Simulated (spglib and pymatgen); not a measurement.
# K2SnH12N6 in R-3

```cif
data_H36K6N18Sn3
_chemical_formula_sum 'K6 Sn3 H36 N18'
_space_group_name_H-M_alt 'R-3 :H'
_space_group_IT_number 148
_space_group_name_Hall '-R 3'
_cell_length_a 6.54144
_cell_length_b 6.54144
_cell_length_c 20.11621
_cell_angle_alpha 90.000
_cell_angle_beta 90.000
_cell_angle_gamma 120.000
loop_
_atom_site_label
_atom_site_type_symbol
_atom_site_symmetry_multiplicity
_atom_site_Wyckoff_symbol
_atom_site_fract_x
_atom_site_fract_y
_atom_site_fract_z
_atom_site_occupancy
K1 K 6 c 0.00000 0.00000 0.18045 1
Sn1 Sn 3 a 0.00000 0.00000 0.00000 1
H1 H 18 f 0.18264 0.39023 0.07560 1
H2 H 18 f 0.41747 0.04869 0.03996 1
N1 N 18 f 0.00611 0.27259 0.06759 1
```

**Question.** What layers does a cut along (001) meet, and what is the surface unit cell?

**Answer.** Surface mesh 6.541 Å × 6.541 Å, angle 120.0°, area 37.06 Å². The stacking repeats (up to a lateral shift) every 6.705 Å. Layers (atoms within 0.1 Å grouped), per mesh:

```
layer  height (Å)  atoms  gap to next (Å)
-----  ----------  -----  ---------------
1            0.00      K             0.55
2            0.55      K             1.55
3            2.11     H3             0.16
4            2.27     N3             0.56
5            2.83     H3             0.80
6            3.63     Sn             0.80
7            4.43     H3             0.56
8            4.99     N3             0.16
9            5.15     H3             1.55
```

Coordinates from mp-643371 of the Materials Project (computed, not measured). (spglib and pymatgen; tolerance 0.01 Å.)
